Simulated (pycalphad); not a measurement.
CALPHAD calculation (pycalphad, COST 507 light-alloy database (1999)), 1 atm. No gas phase is included, though pure Zn would boil below 1450 K. These are 1990s assessments: newer ones move some temperatures and phases. Diffusion is slow at the low end, where real alloys seldom reach equilibrium.

Molar enthalpy of Cu-15.3Zn (at.%) in equilibrium (SER reference):

```tsv
T (K)	H (kJ/mol)	phases
1450	40.52	liquid
1370	38.01	liquid
1330	36.76	liquid
1290	31.38	liquid + fcc
1250	22.15	fcc
1210	20.96	fcc
1130	18.60	fcc
1050	16.26	fcc
970	13.94	fcc
890	11.64	fcc
810	9.37	fcc
730	7.12	fcc
650	4.92	fcc
570	2.75	fcc
490	0.63	fcc
410	-1.45	fcc
```

Cooling from 1330 K to 1250 K, across the freezing range, releases 14.6 kJ/mol, or 229 J/g. The slope is 31 J/(mol K) in the liquid and 30 J/(mol K) just below the solidus, where it includes any heat of precipitation. Liquidus 1296 K, solidus 1277 K. Changes were sought between steps of 40 K, so a narrower field can be missed.
